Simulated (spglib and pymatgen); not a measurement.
**K2MgF4: a form to analyse**

K₂MgF₄: tetragonal, a = 3.9535 Å, b = 3.9535 Å, c = 13.1203 Å, α = 90.00°, β = 90.00°, γ = 90.00°.

**Question.** Compute d for (0 -1 1) and (3 -2 0) and their interplanar angle.

**Answer.** d(0 -1 1) = 3.785 Å, d(3 -2 0) = 1.097 Å, angle between normals 57.9°; both lie in the zone [233].

**Question.** Compute d for (3 0 -1) and (100) and their interplanar angle.

**Answer.** d(3 0 -1) = 1.311 Å, d(100) = 3.954 Å, angle between normals 5.7°; both lie in the zone [0 -1 0].

**Question.** Compute d for (-2 3 -1) and (-2 3 3) and their interplanar angle.

**Answer.** d(-2 3 -1) = 1.093 Å, d(-2 3 3) = 1.064 Å, angle between normals 18.9°; both lie in the zone [320].

Coordinates from mp-31212 of the Materials Project (computed, not measured). By spglib and pymatgen, symprec 0.01 Å.
